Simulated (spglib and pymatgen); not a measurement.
**MnHg₂Te₃: a form to analyse**

Space group P3m1 (No. 156); a = b = 4.613 Å, c = 11.180 Å, α = β = 90.00°, γ = 120.00°

```tsv
atom	site	symmetry	x	y	z
Mn	1b	3m.	0.3333	0.6667	0.6628
Hg	1a	3m.	0.0000	0.0000	0.9967
Hg	1c	3m.	0.6667	0.3333	0.3383
Te	1a	3m.	0.0000	0.0000	0.2506
Te	1c	3m.	0.6667	0.3333	0.5940
Te	1b	3m.	0.3333	0.6667	0.9075
```

### Question
Compute the powder pattern for neutron radiation (λ = 1.5401 Å).

### Answer
Simulated powder pattern, neutron, λ = 1.5401 Å (kinematic, ideal powder, no thermal factors, coherent scattering alone; the 30 strongest lines at most, above 1 %, up to 2θ = 90°):

| 2θ (°) | d (Å) | I/Imax (%) | hkl |
|---|---|---|---|
| 7.90 | 11.180 | 65 | (0001) |
| 15.84 | 5.590 | 20 | (0002) |
| 22.23 | 3.995 | 29 | (1 0 -1 0) |
| 23.62 | 3.762 | 100 | (1 0 -1 1)+(0 1 -1 1) |
| 23.85 | 3.727 | 23 | (0003) |
| 27.41 | 3.250 | 20 | (1 0 -1 2)+(0 1 -1 2) |
| 32.83 | 2.725 | 34 | (1 0 -1 3)+(0 1 -1 3) |
| 39.01 | 2.306 | 57 | (1 1 -2 0) |
| 39.30 | 2.290 | 70 | (1 0 -1 4)+(0 1 -1 4) |
| 39.86 | 2.259 | 17 | (1 1 -2 1) |
| 42.34 | 2.132 | 18 | (1 1 -2 2) |
| 46.11 | 1.966 | 29 | (0 2 -2 1)+(2 0 -2 1) |
| 46.24 | 1.961 | 41 | (1 1 -2 3) |
| 46.49 | 1.951 | 24 | (0 1 -1 5)+(1 0 -1 5) |
| 56.57 | 1.625 | 38 | (0 2 -2 4)+(2 0 -2 4) |
| 61.94 | 1.496 | 36 | (2 1 -3 1)+(1 2 -3 1) |
| 62.56 | 1.483 | 22 | (1 0 -1 7)+(0 1 -1 7) |
| 66.77 | 1.399 | 20 | (2 1 -3 3)+(1 2 -3 3) |
| 70.66 | 1.332 | 22 | (3 0 -3 0) |
| 70.85 | 1.328 | 54 | (2 1 -3 4)+(1 2 -3 4) |
| 71.43 | 1.319 | 21 | (0 1 -1 8)+(1 0 -1 8) |
| 75.77 | 1.254 | 20 | (3 0 -3 3)+(0 3 -3 3) |
| 75.96 | 1.251 | 23 | (1 2 -3 5)+(2 1 -3 5) |
| 76.24 | 1.247 | 17 | (0 2 -2 7)+(2 0 -2 7) |
| 83.79 | 1.153 | 18 | (2 2 -4 0) |
| 84.52 | 1.145 | 17 | (2 0 -2 8)+(0 2 -2 8) |
| 88.60 | 1.103 | 23 | (1 3 -4 1)+(3 1 -4 1) |
| 88.69 | 1.102 | 17 | (2 2 -4 3) |
| 89.15 | 1.097 | 29 | (2 1 -3 7)+(1 2 -3 7) |
| 89.51 | 1.094 | 16 | (1 1 -2 9) |

Coordinates from mp-1221591 of the Materials Project (computed, not measured). Analysis: spglib and pymatgen, 0.01 Å.
